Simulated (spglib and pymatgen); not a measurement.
Nd2Co2SiC in Immm

Space group Immm (No. 71); a = 3.9200 Å, b = 6.0244 Å, c = 8.9554 Å, α = 90.00°, β = 90.00°, γ = 90.00°

```
atom  site  symmetry       x       y       z
----  ----  --------  ------  ------  ------
Nd      4j       mm2  0.0000  0.5000  0.1906
Co      4h       m2m  0.5000  0.2059  0.0000
Si      2a       mmm  0.0000  0.0000  0.0000
C       2c       mmm  0.0000  0.0000  0.5000
```

Describe the stacking of atomic layers parallel to (100) and the surface mesh of an ideal cut.

Surface mesh 6.024 Å × 8.955 Å, angle 90.0°, area 53.95 Å². The stacking repeats (up to a lateral shift) every 1.960 Å. Layers (atoms within 0.1 Å grouped), per mesh:

| layer | height (Å) | atoms | gap to next (Å) |
|---|---|---|---|
| 1 | 0.00 | C Co2 Nd2 Si | 1.96 |

Structure: Materials Project mp-1070917, relaxed with DFT. By spglib and pymatgen, symprec 0.01 Å.
